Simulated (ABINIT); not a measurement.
# Input and output of a self-consistent single point for a (100) slab of Si (cut from a parent of space group no. 227; 4 atoms in the cell) (ABINIT)

Computed with PBE, norm-conserving pseudopotentials (PseudoDojo nc-sr-05 PBE standard) (plane waves; ABINIT).

This input was run:

```
# Si, PseudoDojo nc-sr-05 PBE standard
pp_dirpath "./"
pseudos "Si.upf"
acell 3*1.0
rprim
         7.2740793078    0.0000000000    0.0000000000
        -7.2740793078    7.2740793078    0.0000000000
         0.0000000000    0.0000000000   34.1715395664
natom 4
ntypat 1
znucl 14
typat 1 1 1 1
xcart
         1.9264014689    0.0100004216    7.0594527888
        -1.9617801738    1.9484154840   11.0019552588
         0.0096616853    1.9049956395    9.7453091556
         0.0257170196   -0.0141306959    8.3589008796
      Angstrom
ecut 490 eV
occopt 7
tsmear 0.00367493
nband 13
kptopt 1
ngkpt 8 6 1
nshiftk 1
shiftk 0 0 0
nstep 80
toldfe 1.0e-09
diemac 10
prtwf 0
prtden 0
enunit 1
```

The program printed (abridged):

```
 Symmetries : space group P1 (#  1); Bravais aP (primitive triclinic)

 -outvars: echo values of preprocessed input variables --------
            acell      1.0000000000E+00  1.0000000000E+00  1.0000000000E+00 Bohr
           diemac      1.00000000E+01
             ecut      1.80071694E+01 Hartree
           enunit           1
              ixc     -101130
         kptrlatt        8    0    0      0    6    0      0    0    1
          kptrlen      4.60053170E+01
            natom           4
            nband          13
            ngfft          30      40     135
             nkpt          26
            nstep          80
             nsym           1
           ntypat           1
           occopt           7
            rprim      7.2740793078E+00  0.0000000000E+00  0.0000000000E+00
                      -7.2740793078E+00  7.2740793078E+00  0.0000000000E+00
                       0.0000000000E+00  0.0000000000E+00  3.4171539566E+01
          spgroup           1
           toldfe      1.00000000E-09 Hartree
           tsmear      3.67493000E-03 Hartree
            typat      1  1  1  1
             xred      5.0305600220E-01  2.5979999994E-03  3.9039600171E-01
                      -3.4720000297E-03  5.0617700221E-01  6.0842100266E-01
                       4.9740700219E-01  4.9489700217E-01  5.3892700236E-01
                       3.0099999950E-03 -3.6710000246E-03  4.6225700202E-01
            znucl       14.00000

== DATASET  1 ==================================================================

 Real(R)+Recip(G) space primitive vectors, cartesian coordinates (Bohr,Bohr^-1):
 R(1)=  7.2740793  0.0000000  0.0000000  G(1)=  0.1374744  0.1374744  0.0000000
 R(2)= -7.2740793  7.2740793  0.0000000  G(2)=  0.0000000  0.1374744  0.0000000
 R(3)=  0.0000000  0.0000000 34.1715396  G(3)=  0.0000000  0.0000000  0.0292641
 Unit cell volume ucvol=  1.8080924E+03 bohr^3
 Angles (23,13,12)=  9.00000000E+01  9.00000000E+01  1.35000000E+02 degrees

 getcut: wavevector=  0.0000  0.0000  0.0000  ngfft=  30  40 135
         ecut(hartree)=     18.007   => boxcut(ratio)=   2.03554

12 -101130 2 -1 1510                          pspcod,pspxc,lmax,lloc,mmax
     nproj     2     2     2

   5.97965828E+02                                ecore*ucvol(ha*bohr**3)

_setup2: Arith. and geom. avg. npw (full set) are    6600.396    6600.355

--- !BeginCycle
solver: {iscf: 7, nstep: 80, nline: 4, wfoptalg: 0, }
tolerances: {toldfe: 1.00E-09, }
...

     iter   Etot(hartree)      deltaE(h)  residm     vres2
 ETOT  1  -16.741773996328    -1.674E+01 2.737E-02 7.600E+02
 ETOT  2  -16.786548080177    -4.477E-02 3.401E-03 3.276E+01
 ETOT  3  -16.788173645029    -1.626E-03 8.192E-04 3.761E+01
 ETOT  4  -16.786560271362     1.613E-03 2.261E-04 1.072E+02
 ETOT  5  -16.788439640376    -1.879E-03 2.483E-04 1.628E+01
 ETOT  6  -16.788704279884    -2.646E-04 7.516E-04 4.284E+00
   [... 6 lines left out ...]
 ETOT 13  -16.788741627688     9.409E-09 6.988E-04 7.001E-04
 ETOT 14  -16.788741626762     9.263E-10 5.129E-04 5.681E-04
 ETOT 15  -16.788741637636    -1.087E-08 1.317E-04 8.657E-06
 ETOT 16  -16.788741637766    -1.301E-10 7.834E-05 1.084E-06
 ETOT 17  -16.788741637757     9.447E-12 1.810E-05 1.353E-06

 At SCF step   17, etot is converged :
  for the second time, diff in etot=  9.447E-12 < toldfe=  1.000E-09

 Cartesian components of stress tensor (hartree/bohr^3)
  sigma(1 1)= -4.94720435E-06  sigma(3 2)= -1.97517772E-06
  sigma(2 2)=  4.32401533E-05  sigma(3 1)= -7.39627601E-06
  sigma(3 3)= -3.85089026E-05  sigma(2 1)= -1.20325461E-06

 ----iterations are completed or convergence reached----

 reduced coordinates (array xred) for    4 atoms
       0.503056002197      0.002597999999      0.390396001706
      -0.003472000030      0.506177002206      0.608421002659
       0.497407002191      0.494897002173      0.538927002355
       0.003009999995     -0.003671000025      0.462257002020
 cartesian forces (eV/Angstrom) at end:
    1      0.29995071567941     0.01056920146429    -0.39437617932231
    2      0.60944365000272     0.03550367487700     0.70374830450605
    3     -0.61819962437023     0.01233588101986    -0.33600013427487
    4     -0.29119474131191    -0.05840875736114     0.02662800909113
 frms,max,avg= 3.7613080E-01 7.0374830E-01  -2.662E-08  5.028E-09  1.460E-06 e/A
 length scales=  1.000000000000  1.000000000000  1.000000000000 bohr
              =  0.529177208590  0.529177208590  0.529177208590 angstroms
 Fermi (or HOMO) energy (eV) =  -2.44504   Average Vxc (eV)=  -3.80218
 Eigenvalues (   eV  ) for nkpt=  26  k points:
 kpt#   1, nband= 13, wtk=  0.02083, kpt=  0.0000  0.0000  0.0000 (reduced coord)
 -13.50290  -11.25735   -7.75520   -4.67540   -4.36146   -3.92271   -3.21929   -2.04881
  -1.20550   -0.81050   -0.60660    0.46680    0.95484
 prteigrs : prtvol=0 or 1, do not print more k-points.

--- !EnergyTerms
comment             : Components of total free energy in Hartree
kinetic             :  5.83595317487766E+00
hartree             :  4.13189154994782E+01
xc                  : -5.97903260255227E+00
Ewald energy        :  2.79837232108000E+01
psp_core            :  3.30716418908438E-01
local_psp           : -8.86213437707528E+01
non_local_psp       :  2.34278598902708E+00
internal            : -1.67882820802136E+01
'-kT*entropy'       : -4.59557543136238E-04
total_energy        : -1.67887416377567E+01
total_energy_eV     : -4.56844893231364E+02
band_energy         : -3.99920631675738E+00
...

-Cartesian components of stress tensor (GPa)         [Pressure=  2.1179E-03 GPa]
- sigma(1 1)= -1.45551753E-01  sigma(3 2)= -5.81117249E-02
- sigma(2 2)=  1.27216902E+00  sigma(3 1)= -2.17605916E-01
- sigma(3 3)= -1.13297084E+00  sigma(2 1)= -3.54009670E-02

 Calculation completed.
```

The run converged in 17 iterations.

The starting cell comes from a database of computed structures (which also holds hypothetical and non-ambient phases and stackings), without a prior relaxation at this level. The slab is cut from that crystal, and its faces are unrelaxed. Its atoms were displaced at random. Spin polarisation is off, though cut faces can carry moments; the slab shows no gap.

Cost on one core of a shared machine: roughly 3 min.
